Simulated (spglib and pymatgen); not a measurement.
## YGaIr structure problem

An unreduced description of a crystal follows.

```yaml
crystal:
  lattice:
    - [9.22135, -2.20014, 4.06036]
    - [-4.19485, -5.05116, -4.70717]
    - [1.53596, 3.75748, -1.45224]
  atoms:
    - { symbol: Ga, position: [0.43655, 0.47354, 0.05306] }
    - { symbol: Ga, position: [0.93655, 0.78728, 0.86680] }
    - { symbol: Ga, position: [0.79811, 0.33510, 0.91462] }
    - { symbol: Ga, position: [0.29811, 0.64884, 0.72836] }
    - { symbol: Ir, position: [0.97692, 0.44274, 0.52226] }
    - { symbol: Ir, position: [0.25774, 0.22356, 0.30308] }
    - { symbol: Ir, position: [0.75774, 0.67964, 0.25916] }
    - { symbol: Ir, position: [0.47692, 0.89882, 0.47834] }
    - { symbol: Y, position: [0.05619, 0.22859, 0.80811] }
    - { symbol: Y, position: [0.67847, 0.89379, 0.97331] }
    - { symbol: Y, position: [0.55619, 0.27151, 0.35103] }
    - { symbol: Y, position: [0.17847, 0.85087, 0.43039] }
```

### Question
What is the symmetry of this crystal? Give space group, standard cell and sites.

### Answer
Orthorhombic, point group mmm, Pearson symbol oP12; the primitive cell holds 12 atoms. Sites, in one of the equivalent choices of origin:

Space group Pnma (No. 62); a = 6.8324 Å, b = 4.3112 Å, c = 7.7252 Å, α = β = γ = 90.00°

```
atom  site  symmetry       x       y       z
----  ----  --------  ------  ------  ------
Y       4c       .m.  0.0215  0.7500  0.3111
Ga      4c       .m.  0.3431  0.2500  0.4308
Ir      4c       .m.  0.2280  0.2500  0.1096
```

The structure is the DFT-relaxed one (GGA, GGA+U or r2SCAN) of Materials Project entry mp-1103280. (spglib and pymatgen; tolerance 0.01 Å.)
